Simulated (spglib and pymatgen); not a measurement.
# Cs2Zr(WO4)3 in C2

```cif
data_Cs4O24W6Zr2
_chemical_formula_sum 'Cs4 Zr2 W6 O24'
_space_group_name_H-M_alt 'C2'
_space_group_IT_number 5
_space_group_name_Hall 'C 2y'
_cell_length_a 12.91192
_cell_length_b 7.45220
_cell_length_c 7.57660
_cell_angle_alpha 90.000
_cell_angle_beta 124.555
_cell_angle_gamma 90.000
loop_
_atom_site_label
_atom_site_type_symbol
_atom_site_symmetry_multiplicity
_atom_site_Wyckoff_symbol
_atom_site_fract_x
_atom_site_fract_y
_atom_site_fract_z
_atom_site_occupancy
Cs1 Cs 4 c 0.36340 0.52560 0.11200 1
Zr1 Zr 2 a 0.00000 0.50240 0.00000 1
W1 W 4 c 0.24990 0.25230 0.50020 1
W2 W 2 b 0.50000 0.00180 0.50000 1
O1 O 4 c 0.19260 0.00050 0.44740 1
O2 O 4 c 0.06370 0.49850 0.79800 1
O3 O 4 c 0.13400 0.69630 0.20220 1
O4 O 4 c 0.12240 0.31570 0.55210 1
O5 O 4 c 0.13280 0.30430 0.20210 1
O6 O 4 c 0.37700 0.18470 0.44660 1
```

Problem. Decompose the zone-centre vibrations into irreducible representations and say which are IR or Raman active.

Solution. Point group 2, 18 atoms in the primitive cell, 54 modes. Γ = 26A + 28B. Acoustic: A + 2B. IR active: 25A + 26B. Raman active: 25A + 26B. Silent: none. (Labels as in phonopy's character tables, standard setting.)

Problem. Can this crystal be polar, piezoelectric or chiral, and how many independent tensor components has it?

Solution. 
* **Point group**: 2
* **Centre of inversion**: no
* **Chiral (Sohncke) group**: yes
* **Spontaneous polarisation**: allowed, components y
* **Dielectric tensor**: 4 independent; non-zero ε11, ε22, ε33, ε13
* **Piezoelectric tensor**: 8 independent; non-zero d14, d16, d21, d22, d23, d25, d34, d36
* **Elastic tensor**: 13 independent; non-zero C11, C12, C13, C15, C22, C23, C25, C33, C35, C44, C46, C55, C66

(Cartesian frame: b along y, a along x; Voigt indices.)

Coordinates from mp-1226158 of the Materials Project (computed, not measured). (spglib and pymatgen; tolerance 0.01 Å.)
